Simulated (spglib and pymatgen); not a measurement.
TaH2 structure problem

The cell below is in an arbitrary setting: basis, origin, orientation and order of atoms are not standard.

```xyz
3
Lattice="2.2580 4.5160 2.2580 4.5160 4.5160 4.5160 4.5160 2.2580 2.2580" Properties=species:S:1:pos:R:3 pbc="T T T"
H      6.4417     4.9491     4.8985
H      4.1837     2.6912     2.6405
Ta     5.3127     3.8201     3.7695
```

Task: Reduce this cell to its standard setting and name the space group.

Result: Cubic, point group m-3m, Pearson symbol cF12; the primitive cell holds 3 atoms. Sites, in one of the equivalent choices of origin:

Space group Fm-3m (No. 225); a = b = c = 4.5160 Å, α = β = γ = 90.00°

```csv
atom,site,symmetry,x,y,z
Ta,4a,m-3m,0.0000,0.0000,0.0000
H,8c,-43m,0.2500,0.2500,0.2500
```

Coordinates from mp-24723 of the Materials Project (computed, not measured). By spglib and pymatgen, symprec 0.01 Å.
